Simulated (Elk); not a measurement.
Band structure of MnPt2 (P1, 3 atoms in the cell).

```
MnPt2
1.0
    2.85840     0.00000     0.00000
   -1.42920     2.47545     0.00000
    0.00000     0.00000     6.53250
Mn Pt
1 2
Direct
  0.01211   0.00751   0.99741
  0.33194   0.67122   0.68302
  0.65595   0.32127   0.31957
```
Moments meant for the start (each program seeds them in its own way; μB, in the order of the atoms Mn Pt Pt): 4.0 1.0 1.0.

Computed with PBEsol, all-electron FP-LAPW, Elk's shipped species files, default APW+lo basis (Elk).

Settings: xctype = 22; spinpol = true; rgkmax = 7; stype = 0; swidth = 0.00999582 Ha; ngridk = 6 6 3; reducebf = 0.5; rmtscf = 0.89; bfcmt = [[0.0, 0.0, -4.0], [0.0, 0.0, -1.0], [0.0, 0.0, -1.0]].

The starting cell comes from a database of computed structures (which also holds hypothetical and non-ambient phases and stackings), without a prior relaxation at this level. Its atoms were displaced at random from the sites of space group no. 164. Spin-orbit coupling is off. With one magnetic atom in the cell only a parallel order is possible. Values depend on the basis (sphere radii, cutoffs, local orbitals), which need not be converged.

Levels in eV from the Fermi level, bands 33 to 40 of the first spin channel:
```tsv
point	33	34	35	36	37	38	39	40
Γ	-2.42	-1.95	-1.88	-0.95	-0.88	0.54	1.18	1.20
M	-1.18	-0.03	0.00	0.08	1.55	1.95	2.27	2.44
K	-2.02	-1.80	0.70	0.72	1.23	1.28	2.14	3.92
A	-1.69	-1.60	-1.42	-1.35	0.10	0.47	1.23	1.27
L	-0.86	-0.44	-0.01	0.11	0.58	1.42	1.83	2.75
H	-2.28	-1.91	0.84	0.85	1.05	1.14	2.35	5.26
```

Bands cross the Fermi level along this path, so the cell is metallic at this level.

The net moment of the cell came out as 4.28 μB.
